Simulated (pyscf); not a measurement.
Structures and frequencies: ωB97X-D3(BJ)/def2-SVP in PySCF.

Task: For the elementary gas-phase step `[CH3][GaH][OH]` + `[OH][SiH2][SiH3]` -> `[OH][GaH][OH]` + `[CH3][SiH2][SiH3]` (singlet surface; C–Ga, O–Si broken, Ga–O, C–Si formed), what barrier and reaction energy does ωB97M-D3(BJ)/def2-TZVP give, measured from the separated reactants?

Result: ΔE‡ = 22.4 kcal/mol, ΔE = +2.4 kcal/mol. Zero-point energy shifts the barrier by +1.6 kcal/mol. It is a four-centre exchange, with an imaginary mode of 309i cm⁻¹. On the reactant side the descent ends in an adduct with a Ga–O contact (not fully relaxed), 15.4 kcal/mol under the separated species and 33.2 kcal/mol under the saddle at ωB97X-D3(BJ)/def2-TZVP. What is counted as formed (Ga–O) is already present as a longer contact in the reactant adduct; forming that adduct is a step of its own. At ωB97X-D3(BJ)/def2-TZVP the barrier from the zero used here is 17.8 kcal/mol. HO–SiH₂–SiH₃ lies 27.0 kcal/mol over its isomer H₃Si–O–SiH₃ (electronic energy, ωB97M-D3(BJ)/def2-TZVP). This is the saddle that the search found; another between the same sides may lie lower. Elements up to Kr have no core potential and no relativistic terms here.
